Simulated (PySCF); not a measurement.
All values below come from PySCF with PBE-D3(BJ)/def2-TZVP // PBE0-D3(BJ)/def2-SVP. Isolated molecules, 0 K electronic values unless said otherwise. One relaxed conformer stands for a flexible species; it need not be the lowest. Delta-SCF ions had no search for a lower state. 

Reference species (SMILES): `C[N](C)[Ga]([I])[N](C)C` (C–N–Ga–I torsion -16°, I–Ga–N–C torsion 161°) (neutral, multiplicity 1).

```json
{
 "HOMO": "-4.87 eV",
 "vertical ionisation energy (Delta-SCF)": "7.26 eV",
 "LUMO": "-1.41 eV",
 "S1 oscillator strength": "0.006"
}
```

Changed species: `C[N]([Ga]([I])[I])C` (C–N–Ga–I torsion 0°) (2 of 3 N(CH3)2 replaced by I; the reference has 1 of 3 N(CH3)2 replaced by I).

**Question.** Give the shifts of the HOMO, vertical ionisation energy (Delta-SCF), LUMO and S1 oscillator strength.

**Answer.** the HOMO falls by 0.67 eV, to -5.54 eV; the vertical ionisation energy (Delta-SCF) increases by 0.84 eV, to 8.10 eV; the LUMO falls by 1.00 eV, to -2.41 eV; the S1 oscillator strength is nearly the same.
